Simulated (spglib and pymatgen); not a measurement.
Space group Fm-3m (No. 225); a = 5.0787 Å, b = 5.0787 Å, c = 5.0787 Å, α = 90.00°, β = 90.00°, γ = 90.00°

```tsv
atom	site	symmetry	x	y	z
Pr	4a	m-3m	0.0000	0.0000	0.0000
O	4b	m-3m	0.5000	0.5000	0.5000
```

Question: Which reflections appear in the electron diffraction pattern down [101]?

Answer: one of each Friedel pair, out to 0.96 1/Å (kinematic intensities, thin crystal, no double diffraction; above 0.5 % of the strongest):

```
hkl      g (1/Å)  d (Å)  I (%)
-------  -------  -----  -----
1 1 -1     0.341  2.932     56
1 -1 -1    0.341  2.932     56
020        0.394  2.539    100
2 0 -2     0.557  1.796     55
1 3 -1     0.653  1.531     16
1 -3 -1    0.653  1.531     16
2 2 -2     0.682  1.466     36
2 -2 -2    0.682  1.466     36
040        0.788  1.270     26
3 1 -3     0.858  1.165    8.8
3 -1 -3    0.858  1.165    8.8
2 4 -2     0.965  1.037     16
2 -4 -2    0.965  1.037     16
```

Structure: Materials Project mp-11344, relaxed with DFT. (spglib and pymatgen; tolerance 0.01 Å.)
